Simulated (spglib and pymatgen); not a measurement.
# Zr₄Fe₂N: a form to analyse

A powder of Zr4Fe2N is cubic.

Simulated powder pattern, Cu Kα, λ = 1.54184 Å (kinematic, ideal powder, no thermal factors, no anomalous dispersion; the 18 strongest lines at most, above 1 %, up to 2θ = 90°):

```
2θ (°)  I/Imax (%)
------  ----------
31.96           23
36.05           40
38.32          100
41.87           29
44.54          5.7
49.53          7.7
51.90          3.9
53.62          3.7
58.04          4.1
62.26          7.3
64.81           37
66.32           11
70.25          4.0
77.87           19
80.19          3.6
81.58          3.2
82.04          5.5
88.93          4.0
```

Question: Assign Miller indices and find the cell.

Answer: Centring F, a = b = c = 12.2064 Å, α = β = γ = 90.00°. Lines: 31.96° (331), 36.05° (422), 38.32° (511)+(333), 41.87° (440), 44.54° (442), 49.53° (622), 51.90° (444), 53.62° (551)+(711), 58.04° (553)+(731), 62.26° (733), 64.81° (660)+(822), 66.32° (555)+(751), 70.25° (753)+(911), 77.87° (933)+(755), 80.19° (10 2 0)+(862), 81.58° (951)+(773), 82.04° (10 2 2)+(666), 88.93° (775)+(11 1 1). The structure behind the pattern has space group Fd-3m, origin choice 1 (No. 227); the lines alone need not fix it.

Coordinates from mp-1193097 of the Materials Project (computed, not measured). By spglib and pymatgen, symprec 0.01 Å.
